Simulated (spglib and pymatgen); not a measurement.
## Sc4Si2Pt7 in Pbam

Space group Pbam (No. 55); a = 6.510 Å, b = 16.281 Å, c = 3.995 Å, α = β = γ = 90.00°

```
atom  site  symmetry       x       y       z
----  ----  --------  ------  ------  ------
Sc      4g       ..m  0.2854  0.4611  0.0000
Sc      4g       ..m  0.0253  0.2089  0.0000
Si      4h       ..m  0.3404  0.1923  0.5000
Pt      4g       ..m  0.4082  0.1178  0.0000
Pt      4h       ..m  0.0955  0.0790  0.5000
Pt      2d     ..2/m  0.0000  0.5000  0.5000
Pt      4h       ..m  0.2145  0.3313  0.5000
```

Do the factor-group analysis of the Γ-point phonons.

Point group mmm, 26 atoms in the primitive cell, 78 modes. Γ = 12Ag + 12B1g + 6B2g + 6B3g + 7Au + 7B1u + 14B2u + 14B3u. Acoustic: B1u + B2u + B3u. IR active: 6B1u + 13B2u + 13B3u. Raman active: 12Ag + 12B1g + 6B2g + 6B3g. Silent: 7Au. (Labels as in phonopy's character tables, standard setting.)

The structure is the DFT-relaxed one (GGA, GGA+U or r2SCAN) of Materials Project entry mp-1193821. Analysis: spglib and pymatgen, 0.01 Å.
